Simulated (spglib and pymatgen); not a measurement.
**Cs3ErCl6: one structure**

Space group C2/c (No. 15); a = 26.9548 Å, b = 8.1792 Å, c = 13.0882 Å, α = γ = 90.00°, β = 99.77°

| atom | site | symmetry | x | y | z |
|---|---|---|---|---|---|
| Cs | 8f | 1 | 0.4487 | 0.2502 | 0.0666 |
| Cs | 8f | 1 | 0.3468 | 0.1857 | 0.3555 |
| Cs | 8f | 1 | 0.1622 | 0.1873 | 0.3004 |
| Er | 4e | 2 | 0.0000 | 0.2167 | 0.2500 |
| Er | 4c | -1 | 0.2500 | 0.2500 | 0.0000 |
| Cl | 8f | 1 | 0.3244 | 0.0575 | 0.0796 |
| Cl | 8f | 1 | 0.0559 | 0.4415 | 0.1841 |
| Cl | 8f | 1 | 0.1803 | 0.0455 | 0.0354 |
| Cl | 8f | 1 | 0.0559 | 0.0177 | 0.6916 |
| Cl | 8f | 1 | 0.0566 | 0.2209 | 0.4314 |
| Cl | 8f | 1 | 0.2498 | 0.3845 | 0.1814 |

Q: List the strongest reflections for Cu Kα radiation (λ = 1.54184 Å).

A: Simulated powder pattern, Cu Kα, λ = 1.54184 Å (kinematic, ideal powder, no thermal factors, no anomalous dispersion; the 30 strongest lines at most, above 1 %, up to 2θ = 90°):

| 2θ (°) | d (Å) | I/Imax (%) | hkl |
|---|---|---|---|
| 13.54 | 6.542 | 17 | (111) |
| 15.54 | 5.703 | 9.4 | (-3 1 1) |
| 20.06 | 4.427 | 8.5 | (600) |
| 20.14 | 4.409 | 17 | (-5 1 1) |
| 21.73 | 4.090 | 35 | (020) |
| 22.01 | 4.038 | 72 | (511) |
| 22.35 | 3.979 | 30 | (-6 0 2) |
| 22.81 | 3.898 | 10 | (021) |
| 23.11 | 3.849 | 100 | (-1 1 3) |
| 27.11 | 3.289 | 6.9 | (421) |
| 29.43 | 3.035 | 10 | (-1 1 4) |
| 29.75 | 3.003 | 19 | (-6 2 1) |
| 30.23 | 2.956 | 20 | (422) |
| 30.67 | 2.915 | 9.4 | (-7 1 3) |
| 30.89 | 2.895 | 12 | (513) |
| 31.34 | 2.854 | 8.3 | (621) |
| 31.37 | 2.852 | 58 | (-6 2 2) |
| 32.87 | 2.725 | 23 | (404) |
| 33.74 | 2.656 | 18 | (10 0 0) |
| 35.69 | 2.516 | 10.0 | (-1 3 2) |
| 38.28 | 2.351 | 12 | (531) |
| 38.96 | 2.312 | 13 | (-1 3 3) |
| 39.75 | 2.268 | 12 | (424) |
| 40.33 | 2.236 | 21 | (-7 1 5) |
| 40.49 | 2.228 | 7.2 | (10 2 0) |
| 41.15 | 2.194 | 6.9 | (-11 1 3) |
| 41.39 | 2.181 | 12 | (-2 0 6) |
| 41.44 | 2.179 | 7.4 | (913) |
| 44.88 | 2.020 | 7.8 | (041) |
| 47.22 | 1.925 | 25 | (-2 2 6)+(-13 1 3) |

Structure: Materials Project mp-1213797, relaxed with DFT. By spglib and pymatgen, symprec 0.01 Å.
